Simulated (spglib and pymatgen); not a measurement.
# LaAl$_{2}$Ag$_{3}$ in Cmmm

Space group Cmmm (No. 65); a = 5.458 Å, b = 9.822 Å, c = 4.504 Å, α = 90.00°, β = 90.00°, γ = 90.00°

```tsv
atom	site	symmetry	x	y	z
La	2a	mmm	0.0000	0.0000	0.0000
Al	4f	..2/m	0.2500	0.2500	0.5000
Ag	4i	m2m	0.0000	0.3220	0.0000
Ag	2c	mmm	0.0000	0.5000	0.5000
```

The cell is strained by -3 % along [001]; perpendicular directions and fractional coordinates are kept.

Q: What space group results, and how do the sites split?

A: Orthorhombic, point group mmm (order 8, from 8), Pearson symbol oS12. Geometry alone; nothing is said of energy. Sites in one of the equivalent settings:

Space group Cmmm (No. 65); a = 5.4576 Å, b = 9.8220 Å, c = 4.3688 Å, α = 90.00°, β = 90.00°, γ = 90.00°

```
atom  site  symmetry       x       y       z
----  ----  --------  ------  ------  ------
La      2a       mmm  0.0000  0.0000  0.0000
Al      4f     ..2/m  0.2500  0.2500  0.5000
Ag      4i       m2m  0.0000  0.3220  0.0000
Ag      2c       mmm  0.0000  0.5000  0.5000
```

Coordinates from mp-1223006 of the Materials Project (computed, not measured). Worked out with spglib and pymatgen to 0.01 Å.
